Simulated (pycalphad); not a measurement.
CALPHAD calculation (pycalphad, COST 507 light-alloy database (1999)), 1 atm. No gas phase is included, though pure Mg would boil below 1377 °C. The database dates from 1999; later assessments differ in places, in temperatures and in the compounds included. The system is extrapolated from its subsystems; higher-order compounds may be missing. Diffusion is slow at the low end, where real alloys seldom reach equilibrium.

Molar enthalpy of Al-2.08Mn-0.82Mg-8.72Cr (at.%) in equilibrium (SER reference):

```
T (°C)  H (kJ/mol)                              phases
------  ----------  ----------------------------------
1377         49.05                              liquid
1302         46.58                              liquid
1227         44.11                              liquid
1152         41.66                              liquid
1077         39.21                              liquid
1027         37.59                              liquid
1002         36.78                              liquid
927          28.68                      liquid + AL4CR
852          21.49                    liquid + AL11CR2
777          17.51            AL11CR2 + liquid + AL4MN
702          12.82            AL13CR2 + liquid + AL4MN
627           7.62      AL13CR2 + AL6MN + fcc + liquid
577           5.30               AL13CR2 + fcc + AL6MN
552           4.50               AL13CR2 + fcc + AL6MN
477           2.19               AL13CR2 + fcc + AL6MN
402          -0.03               AL13CR2 + fcc + AL6MN
327          -2.17               AL13CR2 + fcc + AL6MN
252          -4.25               AL13CR2 + fcc + AL6MN
177          -6.29   AL13CR2 + fcc + AL6MN + ALMG_BETA
102          -8.32  AL13CR2 + AL12MN + fcc + ALMG_BETA
```

Cooling from 1002 °C to 577 °C, across the freezing range, releases 31.5 kJ/mol, or 1060 J/g. The slope is 32 J/(mol K) in the liquid and 32 J/(mol K) just below the solidus, where it includes any heat of precipitation. Liquidus 978 °C, solidus 601 °C. Changes were sought between steps of 25 K, so a narrower field can be missed.

Database names, with the compositions (at.%) that they take in these runs: AL4CR: Al 80 Cr 20; AL11CR2: Al 85 Cr 15; AL4MN: Al 80 Mn 20; AL13CR2: Al 87 Cr 13; AL6MN: Al 86 Mn 14; ALMG_BETA: Al 61 Mg 39; AL12MN: Al 92 Mn 8.
